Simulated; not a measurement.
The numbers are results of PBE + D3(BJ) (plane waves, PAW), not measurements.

Input of a path-integral MD segment:

Input for a build of the program from before 0.2:
```yaml
crystal:
  lattice:
    - [7.15866, 0.0, 0.0]
    - [0.0, 6.199582, 0.0]
    - [0.0, 0.0, 9.64288]
  atoms:
    - { symbol: Ca, position_ang: [0.06110398, 0.09261578, -0.04561769] }
    - { symbol: H, position_ang: [1.88691294, 1.29461778, 2.71832901] }
    - { symbol: H, position_ang: [-0.22603348, 1.847701, 2.03529009] }
    - { symbol: O, position_ang: [1.72828911, 1.02027551, 3.660516] }
    - { symbol: O, position_ang: [0.01480854, 2.06846863, 1.07402904] }
    - { symbol: Ca, position_ang: [1.84139889, 3.27855718, 0.23153925] }
    - { symbol: H, position_ang: [0.0035499, 3.89450004, 2.71614422] }
    - { symbol: H, position_ang: [1.64440502, 5.42407263, 2.21367356] }
    - { symbol: O, position_ang: [-0.04226063, 4.14763653, 3.65880929] }
    - { symbol: O, position_ang: [1.68038639, 5.23538665, 1.24984523] }
    - { symbol: Ca, position_ang: [-0.21599546, -0.03686364, 4.76459498] }
    - { symbol: H, position_ang: [1.70213512, 1.34251734, 7.53771159] }
    - { symbol: H, position_ang: [-0.22908069, 1.86870626, 6.89843439] }
    - { symbol: O, position_ang: [1.78428245, 1.31856335, 8.49465925] }
    - { symbol: O, position_ang: [-0.1706196, 2.02250067, 5.95738993] }
    - { symbol: Ca, position_ang: [1.67298375, 3.10909812, 4.82357824] }
    - { symbol: H, position_ang: [0.01976518, 4.0900966, 7.46178239] }
    - { symbol: H, position_ang: [1.8111958, 5.18450392, 6.85329006] }
    - { symbol: O, position_ang: [-0.08275553, 4.15080169, 8.47069367] }
    - { symbol: O, position_ang: [1.62084612, 5.14089979, 5.91306089] }
    - { symbol: Ca, position_ang: [3.61097194, 0.06319536, 0.09947902] }
    - { symbol: H, position_ang: [5.22244309, 0.69561441, 2.56423254] }
    - { symbol: H, position_ang: [3.8226893, 1.95665538, 2.25103402] }
    - { symbol: O, position_ang: [5.17500678, 0.90532056, 3.49694763] }
    - { symbol: O, position_ang: [3.45160735, 2.17605995, 1.34397226] }
    - { symbol: Ca, position_ang: [5.47077039, 3.11694032, -0.17422255] }
    - { symbol: H, position_ang: [3.29727974, 3.90673802, 2.67806226] }
    - { symbol: H, position_ang: [5.32272048, 4.83019632, 2.11479861] }
    - { symbol: O, position_ang: [3.43048819, 4.02420123, 3.62478599] }
    - { symbol: O, position_ang: [5.34814921, 5.09509371, 1.13393457] }
    - { symbol: Ca, position_ang: [3.36239299, -0.09248714, 4.71801625] }
    - { symbol: H, position_ang: [5.2536216, 1.02716505, 7.56354441] }
    - { symbol: H, position_ang: [3.29190559, 1.975278, 6.84652655] }
    - { symbol: O, position_ang: [5.3269459, 0.9842519, 8.50601428] }
    - { symbol: O, position_ang: [3.45969991, 1.92986922, 5.91084684] }
    - { symbol: Ca, position_ang: [5.13849546, 3.07595804, 4.7925549] }
    - { symbol: H, position_ang: [3.6190791, 4.36104246, 7.53328721] }
    - { symbol: H, position_ang: [5.3141634, 5.34643543, 6.83191843] }
    - { symbol: O, position_ang: [3.5573331, 4.33857861, 8.51418461] }
    - { symbol: O, position_ang: [5.15340887, 5.18563135, 5.86757816] }
kpoints:
  mp_grid: { grid: [1, 1, 1] }
basis:
  ecutwfc: 420
  ecutrho_ratio: 4
  xc_grid: 2
hamiltonian:
  xc: pbe
  pseudopotentials: { kind: paw }
  dispersion: d3bj
scf:
  occupations: { method: fermi_dirac, width: 0.0215 }
  n_bands: 106
  lower_state_search: "off"
md:
  timestep: 0.4
  n_steps: 525
  ensemble: nvt_langevin
  temperature: 250.0
  friction: 0.1155
  initial_velocities: maxwell_boltzmann
  seed: 921425
  beads: auto
  quantum_up_to: 3850.0
  masses:
    - { species: H, mass: 2.014102 }
output:
  stress: true
```

Lines of its output, one a step:

```
20 beads hold the quantum spread of springs up to 3850 cm⁻¹ to 0.92 % (root mean square; 3.1 % at the most)
md step     0: t =     0.00 fs  T =   243.8 K  F+E_penalty+E_count = -23906.83922136 eV  E_kin = 1.260285 eV  of the centre of 20 beads  E_kin of the nuclei = 1.292600 eV  beads 0.0000 Å about it  conserved = -23880.31656179 eV  P_inst = -0.0524 GPa  (8 SCF it…
md step     1: t =     0.40 fs  T =   252.5 K  F+E_penalty+E_count = -23906.83189167 eV  E_kin = 1.305603 eV  of the centre of 20 beads  E_kin of the nuclei = 1.342148 eV  beads 0.0118 Å about it  conserved = -23880.31539168 eV  P_inst = -0.0372 GPa  (159 SCF 
md step     2: t =     0.80 fs  T =   225.5 K  F+E_penalty+E_count = -23906.74212630 eV  E_kin = 1.165845 eV  of the centre of 20 beads  E_kin of the nuclei = 1.464680 eV  beads 0.0224 Å about it  conserved = -23880.31331455 eV  P_inst = 0.0173 GPa  (149 SCF i…
md step     3: t =     1.20 fs  T =   245.8 K  F+E_penalty+E_count = -23906.61450194 eV  E_kin = 1.270836 eV  of the centre of 20 beads  E_kin of the nuclei = 1.618476 eV  beads 0.0313 Å about it  conserved = -23880.31295584 eV  P_inst = 0.0795 GPa  (150 SCF i…
md step     4: t =     1.60 fs  T =   233.9 K  F+E_penalty+E_count = -23906.46760854 eV  E_kin = 1.209557 eV  of the centre of 20 beads  E_kin of the nuclei = 1.783464 eV  beads 0.0391 Å about it  conserved = -23880.31249255 eV  P_inst = 0.1637 GPa  (151 SCF i…
md step     5: t =     2.00 fs  T =   252.9 K  F+E_penalty+E_count = -23906.32717702 eV  E_kin = 1.307340 eV  of the centre of 20 beads  E_kin of the nuclei = 1.934463 eV  beads 0.0460 Å about it  conserved = -23880.31127075 eV  P_inst = 0.2938 GPa  (153 SCF i…
md step     6: t =     2.40 fs  T =   281.4 K  F+E_penalty+E_count = -23906.21007424 eV  E_kin = 1.455142 eV  of the centre of 20 beads  E_kin of the nuclei = 2.053980 eV  beads 0.0519 Å about it  conserved = -23880.31224192 eV  P_inst = 0.4360 GPa  (152 SCF i…
md step     7: t =     2.80 fs  T =   277.2 K  F+E_penalty+E_count = -23906.08389671 eV  E_kin = 1.433292 eV  of the centre of 20 beads  E_kin of the nuclei = 2.170324 eV  beads 0.0573 Å about it  conserved = -23880.31383185 eV  P_inst = 0.5832 GPa  (155 SCF i…
md step     8: t =     3.20 fs  T =   257.1 K  F+E_penalty+E_count = -23905.94547699 eV  E_kin = 1.329400 eV  of the centre of 20 beads  E_kin of the nuclei = 2.294504 eV  beads 0.0621 Å about it  conserved = -23880.31293263 eV  P_inst = 0.7269 GPa  (155 SCF i…
md step     9: t =     3.60 fs  T =   228.3 K  F+E_penalty+E_count = -23905.83455775 eV  E_kin = 1.180559 eV  of the centre of 20 beads  E_kin of the nuclei = 2.394891 eV  beads 0.0660 Å about it  conserved = -23880.31211453 eV  P_inst = 0.8410 GPa  (154 SCF i…
md step    10: t =     4.00 fs  T =   226.7 K  F+E_penalty+E_count = -23905.75222028 eV  E_kin = 1.172083 eV  of the centre of 20 beads  E_kin of the nuclei = 2.469506 eV  beads 0.0690 Å about it  conserved = -23880.31335611 eV  P_inst = 0.8997 GPa  (156 SCF i…
md step    11: t =     4.40 fs  T =   234.5 K  F+E_penalty+E_count = -23905.68363229 eV  E_kin = 1.212646 eV  of the centre of 20 beads  E_kin of the nuclei = 2.538186 eV  beads 0.0715 Å about it  conserved = -23880.31296435 eV  P_inst = 0.9061 GPa  (156 SCF i…
md step    12: t =     4.80 fs  T =   236.9 K  F+E_penalty+E_count = -23905.62476786 eV  E_kin = 1.225012 eV  of the centre of 20 beads  E_kin of the nuclei = 2.601301 eV  beads 0.0739 Å about it  conserved = -23880.31297376 eV  P_inst = 0.8868 GPa  (156 SCF i…
md step    13: t =     5.20 fs  T =   233.4 K  F+E_penalty+E_count = -23905.59897531 eV  E_kin = 1.206575 eV  of the centre of 20 beads  E_kin of the nuclei = 2.630827 eV  beads 0.0763 Å about it  conserved = -23880.31208423 eV  P_inst = 0.8467 GPa  (155 SCF i…
md step    14: t =     5.60 fs  T =   227.7 K  F+E_penalty+E_count = -23905.61348913 eV  E_kin = 1.177534 eV  of the centre of 20 beads  E_kin of the nuclei = 2.620528 eV  beads 0.0784 Å about it  conserved = -23880.31281792 eV  P_inst = 0.7744 GPa  (152 SCF i…
md step    15: t =     6.00 fs  T =   239.3 K  F+E_penalty+E_count = -23905.63148977 eV  E_kin = 1.237181 eV  of the centre of 20 beads  E_kin of the nuclei = 2.607827 eV  beads 0.0804 Å about it  conserved = -23880.31403903 eV  P_inst = 0.6927 GPa  (153 SCF i…
md step    16: t =     6.40 fs  T =   253.8 K  F+E_penalty+E_count = -23905.64299468 eV  E_kin = 1.312453 eV  of the centre of 20 beads  E_kin of the nuclei = 2.598231 eV  beads 0.0823 Å about it  conserved = -23880.31609872 eV  P_inst = 0.5993 GPa  (157 SCF i…
md step    17: t =     6.80 fs  T =   234.5 K  F+E_penalty+E_count = -23905.65006027 eV  E_kin = 1.212240 eV  of the centre of 20 beads  E_kin of the nuclei = 2.586694 eV  beads 0.0840 Å about it  conserved = -23880.31462216 eV  P_inst = 0.4908 GPa  (159 SCF i…
md step    18: t =     7.20 fs  T =   224.8 K  F+E_penalty+E_count = -23905.64813513 eV  E_kin = 1.162136 eV  of the centre of 20 beads  E_kin of the nuclei = 2.581478 eV  beads 0.0853 Å about it  conserved = -23880.31409919 eV  P_inst = 0.3968 GPa  (156 SCF i…
md step    19: t =     7.60 fs  T =   234.4 K  F+E_penalty+E_count = -23905.62873366 eV  E_kin = 1.211985 eV  of the centre of 20 beads  E_kin of the nuclei = 2.590335 eV  beads 0.0867 Å about it  conserved = -23880.31473427 eV  P_inst = 0.3264 GPa  (156 SCF i…
md step    20: t =     8.00 fs  T =   252.4 K  F+E_penalty+E_count = -23905.59224210 eV  E_kin = 1.305159 eV  of the centre of 20 beads  E_kin of the nuclei = 2.610452 eV  beads 0.0883 Å about it  conserved = -23880.31480857 eV  P_inst = 0.2753 GPa  (156 SCF i…
md step    21: t =     8.40 fs  T =   248.5 K  F+E_penalty+E_count = -23905.53636993 eV  E_kin = 1.284811 eV  of the centre of 20 beads  E_kin of the nuclei = 2.646790 eV  beads 0.0897 Å about it  conserved = -23880.31346165 eV  P_inst = 0.2591 GPa  (156 SCF i…
md step    22: t =     8.80 fs  T =   264.2 K  F+E_penalty+E_count = -23905.47157584 eV  E_kin = 1.366149 eV  of the centre of 20 beads  E_kin of the nuclei = 2.692562 eV  beads 0.0907 Å about it  conserved = -23880.31389576 eV  P_inst = 0.2836 GPa  (157 SCF i…
md step    23: t =     9.20 fs  T =   255.6 K  F+E_penalty+E_count = -23905.41367091 eV  E_kin = 1.321580 eV  of the centre of 20 beads  E_kin of the nuclei = 2.731599 eV  beads 0.0915 Å about it  conserved = -23880.31466594 eV  P_inst = 0.3218 GPa  (159 SCF i…
md step    24: t =     9.60 fs  T =   254.9 K  F+E_penalty+E_count = -23905.36958549 eV  E_kin = 1.317801 eV  of the centre of 20 beads  E_kin of the nuclei = 2.755555 eV  beads 0.0921 Å about it  conserved = -23880.31278332 eV  P_inst = 0.3486 GPa  (158 SCF i…
md step    25: t =    10.00 fs  T =   247.2 K  F+E_penalty+E_count = -23905.33305826 eV  E_kin = 1.277925 eV  of the centre of 20 beads  E_kin of the nuclei = 2.763930 eV  beads 0.0926 Å about it  conserved = -23880.31300135 eV  P_inst = 0.3500 GPa  (157 SCF i…
md step    26: t =    10.40 fs  T =   254.4 K  F+E_penalty+E_count = -23905.31043369 eV  E_kin = 1.315453 eV  of the centre of 20 beads  E_kin of the nuclei = 2.759330 eV  beads 0.0932 Å about it  conserved = -23880.31389103 eV  P_inst = 0.3244 GPa  (157 SCF i…
md step    27: t =    10.80 fs  T =   259.3 K  F+E_penalty+E_count = -23905.29991114 eV  E_kin = 1.340469 eV  of the centre of 20 beads  E_kin of the nuclei = 2.756487 eV  beads 0.0936 Å about it  conserved = -23880.31528696 eV  P_inst = 0.2754 GPa  (156 SCF i…
md step    28: t =    11.20 fs  T =   251.5 K  F+E_penalty+E_count = -23905.29095197 eV  E_kin = 1.300190 eV  of the centre of 20 beads  E_kin of the nuclei = 2.766294 eV  beads 0.0937 Å about it  conserved = -23880.31572593 eV  P_inst = 0.2150 GPa  (157 SCF i…
md step    29: t =    11.60 fs  T =   256.6 K  F+E_penalty+E_count = -23905.28864603 eV  E_kin = 1.326635 eV  of the centre of 20 beads  E_kin of the nuclei = 2.776786 eV  beads 0.0934 Å about it  conserved = -23880.31572193 eV  P_inst = 0.1644 GPa  (157 SCF i…
md step    30: t =    12.00 fs  T =   261.4 K  F+E_penalty+E_count = -23905.29386555 eV  E_kin = 1.351478 eV  of the centre of 20 beads  E_kin of the nuclei = 2.790167 eV  beads 0.0930 Å about it  conserved = -23880.31449375 eV  P_inst = 0.1211 GPa  (155 SCF i…
md step    31: t =    12.40 fs  T =   267.5 K  F+E_penalty+E_count = -23905.32207233 eV  E_kin = 1.383161 eV  of the centre of 20 beads  E_kin of the nuclei = 2.785956 eV  beads 0.0925 Å about it  conserved = -23880.31438583 eV  P_inst = 0.0870 GPa  (157 SCF i…
md step    32: t =    12.80 fs  T =   273.7 K  F+E_penalty+E_count = -23905.35326892 eV  E_kin = 1.415110 eV  of the centre of 20 beads  E_kin of the nuclei = 2.774677 eV  beads 0.0919 Å about it  conserved = -23880.31422093 eV  P_inst = 0.0990 GPa  (156 SCF i…
md step    33: t =    13.20 fs  T =   264.8 K  F+E_penalty+E_count = -23905.37264730 eV  E_kin = 1.368867 eV  of the centre of 20 beads  E_kin of the nuclei = 2.769967 eV  beads 0.0918 Å about it  conserved = -23880.31381217 eV  P_inst = 0.1177 GPa  (158 SCF i…
md step    34: t =
```
